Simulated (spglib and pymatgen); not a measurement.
Space group Cmcm (No. 63); a = 4.4498 Å, b = 18.6645 Å, c = 6.8806 Å, α = 90.00°, β = 90.00°, γ = 90.00°

```
atom  site  symmetry       x       y       z
----  ----  --------  ------  ------  ------
Li      8f       m..  0.0000  0.3090  0.0624
Ce      4c       m2m  0.0000  0.1565  0.2500
Ce      4c       m2m  0.0000  0.0504  0.7500
Ge      4c       m2m  0.0000  0.2204  0.7500
Ge      8f       m..  0.0000  0.5631  0.0648
```

**Question.** Expand the sites to the full conventional cell.

**Answer.** 28 atoms, in fractional coordinates:

| atom | x | y | z |
|---|---|---|---|
| Li | 0.0000 | 0.3090 | 0.0624 |
| Li | 0.0000 | 0.3090 | 0.4376 |
| Li | 0.0000 | 0.6910 | 0.5624 |
| Li | 0.0000 | 0.6910 | 0.9376 |
| Li | 0.5000 | 0.1910 | 0.5624 |
| Li | 0.5000 | 0.1910 | 0.9376 |
| Li | 0.5000 | 0.8090 | 0.0624 |
| Li | 0.5000 | 0.8090 | 0.4376 |
| Ce | 0.0000 | 0.1565 | 0.2500 |
| Ce | 0.0000 | 0.8435 | 0.7500 |
| Ce | 0.5000 | 0.3435 | 0.7500 |
| Ce | 0.5000 | 0.6565 | 0.2500 |
| Ce | 0.0000 | 0.0504 | 0.7500 |
| Ce | 0.0000 | 0.9496 | 0.2500 |
| Ce | 0.5000 | 0.4496 | 0.2500 |
| Ce | 0.5000 | 0.5504 | 0.7500 |
| Ge | 0.0000 | 0.2204 | 0.7500 |
| Ge | 0.0000 | 0.7796 | 0.2500 |
| Ge | 0.5000 | 0.2796 | 0.2500 |
| Ge | 0.5000 | 0.7204 | 0.7500 |
| Ge | 0.0000 | 0.4369 | 0.5648 |
| Ge | 0.0000 | 0.4369 | 0.9352 |
| Ge | 0.0000 | 0.5631 | 0.0648 |
| Ge | 0.0000 | 0.5631 | 0.4352 |
| Ge | 0.5000 | 0.0631 | 0.0648 |
| Ge | 0.5000 | 0.0631 | 0.4352 |
| Ge | 0.5000 | 0.9369 | 0.5648 |
| Ge | 0.5000 | 0.9369 | 0.9352 |

Structure: Materials Project mp-3770, relaxed with DFT. By spglib and pymatgen, symprec 0.01 Å.
